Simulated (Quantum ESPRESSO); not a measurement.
# Er3InN: parallel and opposed starts, part 2 of 3

Wanted: the moments of Er3InN and the energy of each order that was tried.

Quantum ESPRESSO 7.5; PBE with U = 6 eV on Er f (atomic projectors); plane waves with SSSP 1.3 efficiency PBE potentials, no spin-orbit coupling.

So far, absolute magnetization (μB): step 2 (run 1, typed as ferro +++) 8.09.

**3. Start 2: ferri ++−**

pw.in

```
&CONTROL
  calculation = 'scf'
  prefix = 'pwscf'
  outdir = './tmp'
  pseudo_dir = './pseudo'
  disk_io = 'nowf'
/
&SYSTEM
  ibrav = 0
  celldm(1) = 8
  nat = 5
  ntyp = 4
  ecutwfc = 60
  ecutrho = 480
  nbnd = 55
  occupations = 'smearing'
  smearing = 'mp'
  degauss = 0.01984463
  nspin = 2
  starting_magnetization(1) = 0.1364
  starting_magnetization(2) = -0.1364
  starting_magnetization(3) = 0
  starting_magnetization(4) = 0
/
&ELECTRONS
  conv_thr = 1d-08
  electron_maxstep = 150
  mixing_beta = 0.3
  mixing_ndim = 4
/
ATOMIC_SPECIES
Er1   167.2590 Er.paw.z_22.atompaw.wentzcovitch.v1.2.upf
Er2   167.2590 Er.paw.z_22.atompaw.wentzcovitch.v1.2.upf
In    114.8180 In.pbe-dn-rrkjus_psl.0.2.2.UPF
N      14.0070 N.pbe-n-radius_5.UPF
CELL_PARAMETERS alat
   1.1188595952378    0.0000000000000    0.0000000000000
   0.0000000000000    1.1188595952378    0.0000000000000
   0.0000000000000    0.0000000000000    1.1188595952378
ATOMIC_POSITIONS crystal
Er1     0.5000000000    0.5000000000    0.0000000000
Er1     0.0000000000    0.5000000000    0.5000000000
Er2     0.5000000000    0.0000000000    0.5000000000
In      0.0000000000    0.0000000000    0.0000000000
N       0.5000000000    0.5000000000    0.5000000000
K_POINTS automatic
6 6 6 0 0 0
HUBBARD {atomic}
U Er1-4f 6.0000
U Er2-4f 6.0000
```

Started as:

```bash
> OMP_NUM_THREADS=1 mpirun -n 4 pw.x -nk 4 -in pw.in > pw.out
```

The program printed:

```text
[banner, memory and clock lines left out]
Program PWSCF v.7.5 starts

     file Er.paw.z_22.atompaw.wentzcovitch.v1.2.upf: wavefunction(s)  6S 0P 5D 0D 4F 0F renormalized
     file Er.paw.z_22.atompaw.wentzcovitch.v1.2.upf: wavefunction(s)  6S 0P 5D 0D 4F 0F renormalized
     file In.pbe-dn-rrkjus_psl.0.2.2.UPF: wavefunction(s)  5S renormalized
     Message from routine setup:
     using ibrav=0 with symmetry is DISCOURAGED, use correct ibrav instead

     bravais-lattice index     =            0
     lattice parameter (alat)  =       8.0000  a.u.
     unit-cell volume          =     717.1281 (a.u.)^3
     number of atoms/cell      =            5
     number of atomic types    =            4
     number of electrons       =        84.00
     number of Kohn-Sham states=           55
     kinetic-energy cutoff     =      60.0000  Ry
     charge density cutoff     =     480.0000  Ry
     scf convergence threshold =      1.0E-08
     mixing beta               =       0.3000
     number of iterations used =            4  plain     mixing
     Exchange-correlation= PBE
                           (   1   4   3   4   0   0   0)
     Hubbard projectors: atomic
     Hubbard parameters of DFT+U (Dudarev formulation) in eV:
     U(Er1-4f) =  6.0000
     U(Er2-4f) =  6.0000

     Internal variables: lda_plus_u =T, lda_plus_u_kind = 0

     Internal variables: orbital_resolved =F, hub_pot_fix =F, apply_U = F

     celldm(1)=   8.000000  celldm(2)=   0.000000  celldm(3)=   0.000000
     celldm(4)=   0.000000  celldm(5)=   0.000000  celldm(6)=   0.000000

     crystal axes: (cart. coord. in units of alat)
               a(1) = (   1.118860   0.000000   0.000000 )
               a(2) = (   0.000000   1.118860   0.000000 )
               a(3) = (   0.000000   0.000000   1.118860 )

     reciprocal axes: (cart. coord. in units 2 pi/alat)
               b(1) = (  0.893767  0.000000  0.000000 )
               b(2) = (  0.000000  0.893767  0.000000 )
               b(3) = (  0.000000  0.000000  0.893767 )

     PseudoPot. # 1 for Er read from file:
     Er.paw.z_22.atompaw.wentzcovitch.v1.2.upf
     Pseudo is Projector augmented-wave + core cor, Zval = 22.0

     PseudoPot. # 2 for Er read from file:
     Er.paw.z_22.atompaw.wentzcovitch.v1.2.upf
     Pseudo is Projector augmented-wave + core cor, Zval = 22.0

     PseudoPot. # 3 for In read from file:
     In.pbe-dn-rrkjus_psl.0.2.2.UPF
     Pseudo is Ultrasoft + core correction, Zval = 13.0

     PseudoPot. # 4 for N  read from file:
     N.pbe-n-radius_5.UPF
     Pseudo is Ultrasoft + core correction, Zval =  5.0

     atomic species   valence    mass     pseudopotential
     Er1              22.00   167.25900     Er( 1.00)
     Er2              22.00   167.25900     Er( 1.00)
     In               13.00   114.81800     In( 1.00)
     N                 5.00    14.00700     N ( 1.00)

     Starting magnetic structure
     atomic species   magnetization
     Er1             0.136
     Er2            -0.136
     In              0.000
     N               0.000

     16 Sym. Ops., with inversion, found

   Cartesian axes

     site n.     atom                  positions (alat units)
         1        Er1    tau(   1) = (   0.5594298   0.5594298   0.0000000  )
         2        Er1    tau(   2) = (   0.0000000   0.5594298   0.5594298  )
         3        Er2    tau(   3) = (   0.5594298   0.0000000   0.5594298  )
         4        In     tau(   4) = (   0.0000000   0.0000000   0.0000000  )
         5        N      tau(   5) = (   0.5594298   0.5594298   0.5594298  )

     number of k points=    40  Methfessel-Paxton smearing, width (Ry)=  0.0198
                       cart. coord. in units 2pi/alat
        k(    1) = (   0.0000000   0.0000000   0.0000000), wk =   0.0046296
        k(    2) = (   0.0000000   0.0000000   0.1489612), wk =   0.0185185
        k(    3) = (   0.0000000   0.0000000   0.2979224), wk =   0.0185185
        k(    4) = (   0.0000000   0.0000000  -0.4468836), wk =   0.0092593
        k(    5) = (   0.0000000   0.1489612   0.1489612), wk =   0.0370370
        [... 35 further k-points ...]

     Dense  grid:   127603 G-vectors     FFT dimensions: (  64,  64,  64)

     Smooth grid:    45025 G-vectors     FFT dimensions: (  45,  45,  45)

     Generating pointlists ...
     new r_m :   0.2308 (alat units)  1.8461 (a.u.) for type    1
     new r_m :   0.2308 (alat units)  1.8461 (a.u.) for type    2
     new r_m :   0.3264 (alat units)  2.6108 (a.u.) for type    3
     new r_m :   0.2308 (alat units)  1.8461 (a.u.) for type    4

     Initial potential from superposition of free atoms

     starting charge      83.9837, renormalised to      84.0000

     STARTING HUBBARD OCCUPATIONS:

     =================== HUBBARD OCCUPATIONS ===================
     ------------------------ ATOM    1 ------------------------
     Tr[ns(  1)] (up, down, total) =   7.00000  4.00000 11.00000
     Atomic magnetic moment for atom   1 =   3.00000
     [... lines left out ...]
     ------------------------ ATOM    2 ------------------------
     Tr[ns(  2)] (up, down, total) =   7.00000  4.00000 11.00000
     Atomic magnetic moment for atom   2 =   3.00000
     [... lines left out ...]
     ------------------------ ATOM    3 ------------------------
     Tr[ns(  3)] (up, down, total) =   4.00000  7.00000 11.00000
     Atomic magnetic moment for atom   3 =  -3.00000
     [... lines left out ...]
     Number of occupied Hubbard levels =   33.0000

     Atomic wfc used for Hubbard projectors are NOT orthogonalized

     Starting wfcs are  109 randomized atomic wfcs
     Checking if some PAW data can be deallocated...

     Self-consistent Calculation

     iteration #  1     ecut=    60.00 Ry     beta= 0.30
     Davidson diagonalization with overlap
     ethr =  1.00E-02,  avg # of iterations =  2.1

     =================== HUBBARD OCCUPATIONS ===================
     ------------------------ ATOM    1 ------------------------
     Tr[ns(  1)] (up, down, total) =   6.99787  5.88038 12.87824
     Atomic magnetic moment for atom   1 =   1.11749
     [... lines left out ...]
     ------------------------ ATOM    2 ------------------------
     Tr[ns(  2)] (up, down, total) =   6.99787  5.88038 12.87824
     Atomic magnetic moment for atom   2 =   1.11749
     [... lines left out ...]
     ------------------------ ATOM    3 ------------------------
     Tr[ns(  3)] (up, down, total) =   6.97983  7.00017 13.97999
     Atomic magnetic moment for atom   3 =  -0.02034
     [... lines left out ...]
     Number of occupied Hubbard levels =   39.7365

     total energy              =   -2817.25150661 Ry
     estimated scf accuracy    <       8.62894225 Ry

     total magnetization       =     2.22 Bohr mag/cell
     absolute magnetization    =     2.45 Bohr mag/cell

     iteration #  2     ecut=    60.00 Ry     beta= 0.30
     Davidson diagonalization with overlap
     ethr =  1.00E-02,  avg # of iterations =  3.6

     total energy              =   -2815.78372653 Ry
     estimated scf accuracy    <     103.33842001 Ry

     total magnetization       =     7.15 Bohr mag/cell
     absolute magnetization    =     7.73 Bohr mag/cell

     [... further iterations left out ...]

     iteration # 77     ecut=    60.00 Ry     beta= 0.30
     Davidson diagonalization with overlap
     ethr =  2.89E-11,  avg # of iterations =  4.2

     total energy              =   -2822.94356406 Ry
     estimated scf accuracy    <       0.00000001 Ry

     total magnetization       =     3.27 Bohr mag/cell
     absolute magnetization    =     9.43 Bohr mag/cell

     iteration # 78     ecut=    60.00 Ry     beta= 0.30
     Davidson diagonalization with overlap
     ethr =  1.30E-11,  avg # of iterations =  2.0

     Magnetic moment per site  (integrated on atomic sphere of radius R)
     atom   1 (R=0.231)  charge= 18.3975  magn=  3.0621
     atom   2 (R=0.231)  charge= 18.3975  magn=  3.0621
     atom   3 (R=0.231)  charge= 18.4148  magn= -2.9842
     atom   4 (R=0.326)  charge= 12.1474  magn= -0.0181
     atom   5 (R=0.231)  charge=  5.1778  magn= -0.0242

     End of self-consistent calculation

     =================== HUBBARD OCCUPATIONS ===================
     ------------------------ ATOM    1 ------------------------
     Tr[ns(  1)] (up, down, total) =   7.00165  3.97156 10.97320
     Atomic magnetic moment for atom   1 =   3.03009
     [... lines left out ...]
     ------------------------ ATOM    2 ------------------------
     Tr[ns(  2)] (up, down, total) =   7.00165  3.97156 10.97320
     Atomic magnetic moment for atom   2 =   3.03009
     [... lines left out ...]
     ------------------------ ATOM    3 ------------------------
     Tr[ns(  3)] (up, down, total) =   4.02873  7.00112 11.02986
     Atomic magnetic moment for atom   3 =  -2.97239
     [... lines left out ...]
     Number of occupied Hubbard levels =   32.9763

     [... lines left out ...]
     the Fermi energy is    15.1581 ev

!    total energy              =   -2822.94356406 Ry
     estimated scf accuracy    <          6.6E-09 Ry
     smearing contrib. (-TS)   =       0.00406129 Ry
     internal energy E=F+TS    =   -2822.94762535 Ry

     The total energy is F=E-TS. E is the sum of the following terms:
     one-electron contribution =    -763.93796859 Ry
     hartree contribution      =     399.91218284 Ry
     xc contribution           =    -152.12202213 Ry
     ewald contribution        =    -841.14755734 Ry
     Hubbard energy            =      -0.00594244 Ry
     one-center paw contrib.   =   -1465.64631769 Ry

     total magnetization       =     3.27 Bohr mag/cell
     absolute magnetization    =     9.43 Bohr mag/cell

     convergence has been achieved in  78 iterations
```

Run time: 12 min. Hardware: 4 MPI ranks of Intel Xeon 6975P-C (Granite Rapids), shared host; peak memory 2.3 GiB.

Spin moment in the atom's sphere by atom:

| atom | spin moment in the atom's sphere (μB) |
| --- | --- |
| Er1 | 3.06 |
| Er2 | 3.06 |
| Er3 | -2.98 |
| In4 | -0.02 |
| N5 | -0.02 |

This step gave:

```
smearing term TS       : -0.05526 eV
magnetization          : 3.275 μB
absolute magnetization : 9.433 μB
final state            : ferrimagnetic
```

**4. Start 3: no spin polarisation**

pw.in

```
&CONTROL
  calculation = 'scf'
  prefix = 'pwscf'
  outdir = './tmp'
  pseudo_dir = './pseudo'
  disk_io = 'nowf'
/
&SYSTEM
  ibrav = 0
  celldm(1) = 8
  nat = 5
  ntyp = 3
  ecutwfc = 60
  ecutrho = 480
  nbnd = 53
  occupations = 'smearing'
  smearing = 'mp'
  degauss = 0.01984463
/
&ELECTRONS
  conv_thr = 1d-08
  electron_maxstep = 150
  mixing_beta = 0.3
  mixing_ndim = 4
/
ATOMIC_SPECIES
Er    167.2590 Er.paw.z_22.atompaw.wentzcovitch.v1.2.upf
In    114.8180 In.pbe-dn-rrkjus_psl.0.2.2.UPF
N      14.0070 N.pbe-n-radius_5.UPF
CELL_PARAMETERS alat
   1.1188595952378    0.0000000000000    0.0000000000000
   0.0000000000000    1.1188595952378    0.0000000000000
   0.0000000000000    0.0000000000000    1.1188595952378
ATOMIC_POSITIONS crystal
Er      0.5000000000    0.5000000000    0.0000000000
Er      0.0000000000    0.5000000000    0.5000000000
Er      0.5000000000    0.0000000000    0.5000000000
In      0.0000000000    0.0000000000    0.0000000000
N       0.5000000000    0.5000000000    0.5000000000
K_POINTS automatic
6 6 6 0 0 0
HUBBARD {atomic}
U Er-4f 6.0000
```

The program printed:

```text
     [... lines left out ...]
Program PWSCF v.7.5 starts
     [... lines left out ...]
     number of atoms/cell      =            5
     [... lines left out ...]
     number of electrons       =        84.00
     number of Kohn-Sham states=           53
     kinetic-energy cutoff     =      60.0000  Ry
     charge density cutoff     =     480.0000  Ry
     scf convergence threshold =      1.0E-08
     [... lines left out ...]
     48 Sym. Ops., with inversion, found
     [... lines left out ...]
     number of k points=    20  Methfessel-Paxton smearing, width (Ry)=  0.0198
     [... lines left out ...]
     Minimization algorithm failed to find Fermi energy: reverting to bisection
     [... lines left out ...]
     Minimization algorithm failed to find Fermi energy: reverting to bisection
     [... lines left out ...]
     iteration # 25     ecut=    60.00 Ry     beta= 0.30
     [... lines left out ...]
     Minimization algorithm failed to find Fermi energy: reverting to bisection
     [... lines left out ...]
     Tr[ns(  1)] =  11.70899
     [... lines left out ...]
     Tr[ns(  2)] =  11.70899
     [... lines left out ...]
     Tr[ns(  3)] =  11.70899
     [... lines left out ...]
     the Fermi energy is    14.1712 ev
!    total energy              =   -2822.17334212 Ry
     estimated scf accuracy    <          1.5E-09 Ry
     smearing contrib. (-TS)   =       0.00338939 Ry
     [... lines left out ...]
     convergence has been achieved in  25 iterations
```

Run time: 78 s. Hardware: 4 MPI ranks; peak memory 1.8 GiB; 5.2 min of CPU time.

Read from the output:

- smearing term TS: -0.04612 eV
- final state: non-magnetic (no spin polarisation)

[end of part 2 of 3]

[Logs and program files are shortened in this print: banners, set-up blocks, solver, clock and traceback lines can be left out without a mark of their own.]

[Logs are printed without paths, hosts, clocks, repeated set-up lines and the standing remarks that a program may print on its own settings, such as how far it seeks lower states.]

[Hosts, paths, dates, database ids (printed as entryN), source tags and the programs' standing remarks are cut or masked in the printed files.]

[Where a cell is said to come from a database of computed structures, the database is the Materials Project.]
